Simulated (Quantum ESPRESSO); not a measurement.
## Sr in CaSe: quadrupolar couplings

Host, cell and atoms relaxed with PBE and no dispersion term (field gradients by the PAW reconstruction of the field gradient on a scalar-relativistic PBE ground state (a modified build of Quantum ESPRESSO, JTH datasets), 20 Ha, k-mesh 4×4×4 through Γ):

```csv
site,site symmetry,Vzz (a.u.),η_Q,∣C_Q∣ (MHz)
"Ca (atoms 1, 3, 5, 7)",m-3m,0,–,0 (⁴³Ca)
"Se (atoms 2, 4, 6, 8)",m-3m,0,–,–
```

Its cell: a = 5.9556 Å, b = 5.9556 Å, c = 5.9556 Å, α = 90.00°, β = 90.00°, γ = 90.00°.

Changed cell (atom 1 is the new one; 20 Ha, k-mesh 4×4×4 through Γ):

```yaml
crystal:
  lattice:
    - [6.05370, 0.00000, 0.00000]
    - [0.00000, 6.05370, 0.00000]
    - [0.00000, 0.00000, 6.05370]
  atoms:
    - { symbol: Sr, position: [0.00000, 0.00000, 0.00000] }
    - { symbol: Se, position: [0.50000, 0.00000, 0.00000] }
    - { symbol: Ca, position: [0.00000, 0.50000, 0.50000] }
    - { symbol: Se, position: [0.50000, 0.50000, 0.50000] }
    - { symbol: Ca, position: [0.50000, 0.00000, 0.50000] }
    - { symbol: Se, position: [0.00000, 0.00000, 0.50000] }
    - { symbol: Ca, position: [0.50000, 0.50000, 0.00000] }
    - { symbol: Se, position: [0.00000, 0.50000, 0.00000] }
```
The cell was made here from a computed Materials Project entry: one of 4 Ca replaced by Sr, cell and atoms relaxed (PBE without dispersion, pw.x of Quantum ESPRESSO, symmetry kept). The parent is CaSe in Fm-3m; whether this form has been observed was not checked. The swapped cell is a model, not a known phase. Stability against distortions was not tested.

Quadrupole moments taken as inputs (sizes, barn, from the tables of PySCF and pymatgen): ⁴³Ca 0.0408, ⁸⁷Sr 0.305.

Convention: |Vzz| is the largest principal value, η_Q = (Vxx − Vyy)/Vzz, |C_Q| = |eQVzz/h|. Cores are frozen. Se had no test against all-electron runs.

### Question
What do the sites of the changed cell show?

### Answer
| site | distance to atom 1 (Å) | Vzz (a.u.) | η_Q | ∣C_Q∣ (MHz) |
|---|---|---|---|---|
| Sr (atom 1) | – | 0 | – | 0 |
| Se1 (atoms 2, 6, 8) | 3.03 | -0.559 | 0.00 | – |
| Ca (atoms 3, 5, 7) | 4.28 | under 0.02 | – | under 0.19 |
| Se2 (atom 4) | 5.24 | 0 | – | – |
The swap repeats in every cell, so this is an ordered compound and not a dilute impurity.
